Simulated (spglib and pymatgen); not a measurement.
Total pair distribution g(r) of the ideal crystal, all pairs weighted alike, broadened by a Gaussian of σ = 0.08 Å:

```
r (Å) | g(r)
      1.9 |  0.00
      2.0 | # 0.17
      2.1 | ############ 2.04
      2.2 | ############################## 5.22
      2.3 | ################ 2.82
      2.4 | ## 0.32
      2.5 |  0.06
      2.6 | ### 0.56
      2.7 | ####### 1.18
      2.8 | ### 0.56
      2.9 | #### 0.68
      3.0 | ############## 2.50
      3.1 | ############ 2.07
      3.2 | ## 0.36
      3.3 |  0.01
      3.4 |  0.00
      3.5 |  0.01
      3.6 | # 0.25
      3.7 | ######## 1.37
      3.8 | ######### 1.62
      3.9 | #### 0.76
      4.0 | ############# 2.23
      4.1 | ################ 2.85
      4.2 | ##### 0.81
      4.3 | ### 0.51
      4.4 | ####### 1.30
      4.5 | #### 0.76
      4.6 | # 0.12
      4.7 | ### 0.51
      4.8 | ########### 1.98
      4.9 | ######### 1.61
      5.0 | ## 0.28
      5.1 | # 0.12
      5.2 | ##### 0.78
      5.3 | ######### 1.64
      5.4 | ######## 1.33
      5.5 | ## 0.36
      5.6 |  0.03
      5.7 |  0.03
      5.8 | ### 0.48
      5.9 | ######### 1.49
      6.0 | ######### 1.52
```

**Question.** Which structure gives this pair distribution?
A) IrO2, P4₂/mnm (No. 136), a = b = 4.5053 Å, c = 3.1767 Å, α = β = γ = 90.00°
B) BN, P6₃/mmc (No. 194), a = b = 2.5016 Å, c = 7.3693 Å, α = β = 90.00°, γ = 120.00°
C) BIr, P-6m2 (No. 187), a = b = 3.0421 Å, c = 2.7030 Å, α = β = 90.00°, γ = 120.00°
D) P2Ir, P2₁/c (No. 14), a = 5.7723 Å, b = 5.8067 Å, c = 5.8725 Å, α = γ = 90.00°, β = 111.25°

**Answer.** C, BIr, P-6m2 (No. 187), a = b = 3.0421 Å, c = 2.7030 Å, α = β = 90.00°, γ = 120.00°

Other candidates: BN, DFT-relaxed, Materials Project mp-7991; P2Ir, DFT-relaxed, Materials Project mp-10155; IrO2, DFT-relaxed, Materials Project mp-2723.

The structure is the DFT-relaxed one (GGA, GGA+U or r2SCAN) of Materials Project entry mp-1183252. By spglib and pymatgen, symprec 0.01 Å.
